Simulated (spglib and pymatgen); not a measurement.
## TiVP: one structure

Data:

```
TiVP
1.0
    6.33155     0.00000     0.00000
    0.00000     3.34785     0.00000
    0.00000     0.00000     7.63342
Ti V P
4 4 4
Direct
  0.04352   0.25000   0.66747
  0.95648   0.75000   0.33253
  0.45648   0.75000   0.16747
  0.54352   0.25000   0.83253
  0.13334   0.25000   0.05904
  0.86666   0.75000   0.94096
  0.36666   0.75000   0.55904
  0.63334   0.25000   0.44096
  0.25382   0.25000   0.35986
  0.74618   0.75000   0.64014
  0.24618   0.75000   0.85986
  0.75382   0.25000   0.14014
```

Task: Reduce this cell to its standard setting and name the space group.

Result: Orthorhombic, point group mmm, Pearson symbol oP12; the primitive cell holds 12 atoms. Sites, in one of the equivalent choices of origin:

Space group Pnma (No. 62); a = 6.3316 Å, b = 3.3479 Å, c = 7.6334 Å, α = 90.00°, β = 90.00°, γ = 90.00°

```
atom  site  symmetry       x       y       z
----  ----  --------  ------  ------  ------
Ti      4c       .m.  0.0435  0.2500  0.6675
V       4c       .m.  0.1333  0.2500  0.0590
P       4c       .m.  0.2538  0.2500  0.3599
```

Coordinates from mp-1208170 of the Materials Project (computed, not measured). (spglib and pymatgen; tolerance 0.01 Å.)
